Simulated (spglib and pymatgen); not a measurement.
Simulated powder pattern, Fe Kα, λ = 1.93735 Å (kinematic, ideal powder, no thermal factors, no anomalous dispersion; the 14 strongest lines at most, above 1 %, up to 2θ = 90°):

```
2θ (°)  I/Imax (%)
------  ----------
25.52           25
28.32           35
29.25           36
44.97           40
45.02          100
50.72           92
50.73           57
54.00           54
54.04           85
54.57           39
87.25           22
87.30           27
87.33           22
89.88           23
```

**Question.** Which structure gives this pattern?
A) NdAlCu4, P-6m2 (No. 187), a = b = 5.3383 Å, c = 4.0548 Å, α = β = 90.00°, γ = 120.00°
B) PrAlCu4, P-6m2 (No. 187), a = b = 5.3428 Å, c = 4.0288 Å, α = β = 90.00°, γ = 120.00°
C) TaAlCu, Amm2 (No. 38), a = 7.9202 Å, b = 5.0653 Å, c = 8.7632 Å, α = β = γ = 90.00°
D) TbAlCu4, P-6m2 (No. 187), a = b = 5.1831 Å, c = 4.0348 Å, α = β = 90.00°, γ = 120.00°

**Answer.** C, TaAlCu, Amm2 (No. 38), a = 7.9202 Å, b = 5.0653 Å, c = 8.7632 Å, α = β = γ = 90.00°

Other candidates: NdAlCu4, DFT-relaxed, Materials Project mp-1220197; PrAlCu4, DFT-relaxed, Materials Project mp-1219691; TbAlCu4, DFT-relaxed, Materials Project mp-1217579.

Coordinates from mp-1218074 of the Materials Project (computed, not measured). (spglib and pymatgen; tolerance 0.01 Å.)
